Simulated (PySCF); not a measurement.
Gas-phase reaction: GaNH₂ = GaH + N + H

Method: PySCF energies (xtb for GFN2) plus ideal-gas RRHO corrections (1 bar). † marks an energy on the PBE0/def2-TZVP geometry and frequencies; other levels use their own. MP2 freezes the core. Open shells (unrestricted): N (multiplicity 4), H (multiplicity 2); the rest are closed-shell singlets. GFN2 has no spin-polarisation term. Ga: all electrons, no relativistic terms. GaNH₂, GaH: computed as isolated molecules; such fragments, hydroxides, amides, oligomers or adducts are transient or little studied in the gas. MP2 isn't extrapolated to the basis-set limit; its ΔH°(298 K) is 747.9 kJ in def2-SVP and 803.9 kJ in def2-TZVPP. The harmonic model lacks anharmonicity and excited electronic states, which grow with temperature; levels with a mode under 35 cm⁻¹ are left out.

ΔH° and ΔS° at 298 K: GFN2-xTB 1181 kJ, 217 J/K; HF/def2-TZVP† 477 kJ, 216 J/K; MP2/def2-TZVPP† 804 kJ, 216 J/K; PBE0/def2-QZVP† 811 kJ, 216 J/K; PBE0/def2-SVP† 799 kJ, 216 J/K.

With the heat capacities included, give log10 K (1 bar) at 500, 600, 800, 1000, 1200 K from GFN2-xTB, HF/def2-TZVP†, MP2/def2-TZVPP†, PBE0/def2-QZVP†, PBE0/def2-SVP†.


| T (K) | GFN2-xTB | HF/def2-TZVP† | MP2/def2-TZVPP† | PBE0/def2-QZVP† | PBE0/def2-SVP† |
|---|---|---|---|---|---|
| 500 | -111.9 | -38.5 | -72.6 | -73.3 | -72.0 |
| 600 | -91.2 | -30.1 | -58.5 | -59.1 | -58.1 |
| 800 | -65.4 | -19.5 | -40.9 | -41.3 | -40.5 |
| 1000 | -49.8 | -13.2 | -30.2 | -30.6 | -30.0 |
| 1200 | -39.4 | -8.9 | -23.1 | -23.5 | -22.9 |
